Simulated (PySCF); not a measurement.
CH2ClFOSi, SMILES O=C[Si@H](F)Cl. Heavy atoms are numbered as in [O:1]=[CH:2][Si@H:3]([F:4])[Cl:5]. Hydrogens are named by the atom that carries them.

Coordinates come from a B3LYP-D3(BJ)/def2-SVP optimisation. The structure was generated by enumeration; whether it is a known compound was not checked. The values are those of a single conformer.

The numbers are results of PySCF with HF/def2-TZVP, not measurements.

ESP charges are fitted to the potential on shells at 1.4 to 2.0 van der Waals radii. Atomic charges (e), one atom of each kind:

```
atom         IAO  ESP fit  Löwdin
---------  -----  -------  ------
O1         -0.42    -0.44    0.07
C2 (CH)     0.02     0.35   -0.35
Si3 (SiH)   1.38     0.47    0.04
F4         -0.58    -0.26   -0.06
Cl5        -0.34    -0.16    0.22
H on C2     0.10     0.04    0.11
H on Si3   -0.16    -0.01   -0.04
```

Computed Mayer and Wiberg (Löwdin basis) orders of the bonds:
```
bond     Mayer  Wiberg
-------  -----  ------
O1–C2     1.94    2.78
C2–Si3    0.93    1.05
Si3–F4    0.98    1.62
Si3–Cl5   1.10    1.80
```
